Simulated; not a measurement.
A short convergence ladder for RbBr (Fm-3m, 2 atoms in the cell)

```xyz
2
Lattice="0.0000 3.4553 3.4553 3.4553 0.0000 3.4553 3.4553 3.4553 0.0000" Properties=species:S:1:pos:R:3 pbc="T T T"
Rb     0.0000     0.0000     0.0000
Br     3.4553     3.4553     3.4553
```

Base method: PBE (plane waves, PAW).

Base settings: basis.ecutwfc = 420 eV; kpoints.mp_grid.grid = 6 6 6; hamiltonian.xc = pbe; hamiltonian.pseudopotentials = {kind: paw} (the program's default PAW files); scf.occupations.method = fermi_dirac; scf.occupations.width = 0.02 eV.

**The width of Fermi-Dirac smearing**

The mesh stays at the base's, so the ladder's end is converged at best in this setting alone.

Only quantities that move along the ladder and can be compared are tabulated.

| scf.occupations.width | free energy less the last step's (meV/atom) | pressure (GPa) | gap on the mesh (eV) |
|---|---|---|---|
| 1 eV | -165.77 | 1.44 | 4.401 |
| 0.5 eV | -3.57 | 0.65 | 4.306 |
| 0.2 eV | 0.00 | 0.61 | 4.303 |
| 0.1 eV | 0.00 | 0.61 | 4.303 |

Widest scf.occupations.width that holds the pressure within 0.1 GPa of the last step, with all finer ones: 0.5 eV; the step before is off by 0.82 GPa.

Widest scf.occupations.width that holds the free energy within 1 meV/atom of the last step, with all finer ones: 0.2 eV; the step before is off by 3.6 meV/atom.

Widest scf.occupations.width that holds the gap on the mesh within 0.01 eV of the last step, with all finer ones: 0.5 eV; the step before is off by 0.099 eV.

On the base run: the starting cell has typed, rounded lattice constants, without a prior relaxation at this level. Its lattice was rescaled by up to half a per cent. The program's pressure includes its estimate of the finite-basis (Pulay) stress.

Keys are those of the program.
